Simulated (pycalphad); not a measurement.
Effect of W content in Ti-W

All values are pycalphad results on the COST 507 light-alloy database (1999) (1 atm), not direct measurements. The data set is of 1999 and partly superseded. Phase fractions are per mole of atoms.

One of these alloys has its liquidus at 1847 °C, its solidus at 1728 °C, and holds BCC_A2 1.00 at 977 °C. Which?
A) Ti-1.47W (at.%)
B) Ti-0.73W (at.%)
C) Ti-4.41W (at.%)
D) Ti-2.21W (at.%)

C, Ti-4.41W (at.%). The others: Ti-0.73W (at.%), liquidus 1699, solidus 1678; Ti-1.47W (at.%), liquidus 1730, solidus 1689; Ti-2.21W (at.%), liquidus 1760, solidus 1699

BCC_A2 is bcc.
